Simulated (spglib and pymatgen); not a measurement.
**BaAlSn in P-6m2**

Space group P-6m2 (No. 187); a = 4.696 Å, b = 4.696 Å, c = 5.177 Å, α = 90.00°, β = 90.00°, γ = 120.00°

| atom | site | symmetry | x | y | z |
|---|---|---|---|---|---|
| Ba | 1e | -6m2 | 0.6667 | 0.3333 | 0.0000 |
| Al | 1b | -6m2 | 0.0000 | 0.0000 | 0.5000 |
| Sn | 1d | -6m2 | 0.3333 | 0.6667 | 0.5000 |

All Al atoms are moved by 0.15 Å along [010], the rest is kept.

Q: What space group results, and how do the sites split?

A: Monoclinic, point group m (order 2, from 12), Pearson symbol mP3. Sites in one of the equivalent settings:

Space group Pm (No. 6); a = 4.696 Å, b = 5.177 Å, c = 4.696 Å, α = 90.00°, β = 120.00°, γ = 90.00°

| atom | site | symmetry | x | y | z |
|---|---|---|---|---|---|
| Ba | 1a | m | 0.6667 | 0.0000 | 0.3333 |
| Al | 1b | m | 0.0000 | 0.5000 | 0.0319 |
| Sn | 1b | m | 0.3333 | 0.5000 | 0.6667 |

Structure: Materials Project mp-1227950, relaxed with DFT. (spglib and pymatgen; tolerance 0.01 Å.)
